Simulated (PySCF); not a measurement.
Gas-phase reaction: B2O2 + 2 H2O + 2 OH ⇌ 2 B(OH)3

Computed with PySCF and rigid-rotor harmonic-oscillator thermochemistry at 1 bar. † marks an energy on the PBE0/def2-TZVP geometry and frequencies; other levels use their own. MP2 freezes the core. Open shells (unrestricted): OH (multiplicity 2, electronic degeneracy 4); the rest are closed-shell singlets. Spin-orbit splitting is ignored; it lowers the true energy and changes the entropy of OH. B3LYP is the form with VWN-RPA correlation. MP2 isn't extrapolated to the basis-set limit; its ΔH°(298 K) is -1171.8 kJ in def2-SVP and -1167.9 kJ in def2-TZVPP. The harmonic model lacks anharmonicity and excited electronic states, which grow with temperature; levels with a mode under 35 cm⁻¹ are left out. Internal rotation in B(OH)3 is treated as a harmonic vibration of one conformer, which makes the entropy rough.

ΔH° and ΔS° at 298 K: B3LYP/def2-TZVP† -1108 kJ, -452 J/K; M06-2X/def2-TZVP† -1211 kJ, -452 J/K; MP2/def2-SVP† -1172 kJ, -452 J/K; PBE/def2-SVP -1213 kJ, -451 J/K; ωB97X-V/def2-TZVP† -1159 kJ, -452 J/K.

Task: With the heat capacities included, give log10 K (1 bar) at 800, 1600, 1800, 2000, 2500 K from B3LYP/def2-TZVP†, M06-2X/def2-TZVP†, MP2/def2-SVP†, PBE/def2-SVP, ωB97X-V/def2-TZVP†.

Result: 
| T (K) | B3LYP/def2-TZVP† | M06-2X/def2-TZVP† | MP2/def2-SVP† | PBE/def2-SVP | ωB97X-V/def2-TZVP† |
|---|---|---|---|---|---|
| 800 | 48.5 | 55.2 | 52.6 | 55.4 | 51.8 |
| 1600 | 12.6 | 15.9 | 14.6 | 16.1 | 14.2 |
| 1800 | 8.6 | 11.6 | 10.5 | 11.8 | 10.1 |
| 2000 | 5.5 | 8.2 | 7.2 | 8.4 | 6.8 |
| 2500 | 0.0 | 2.1 | 1.3 | 2.3 | 1.0 |
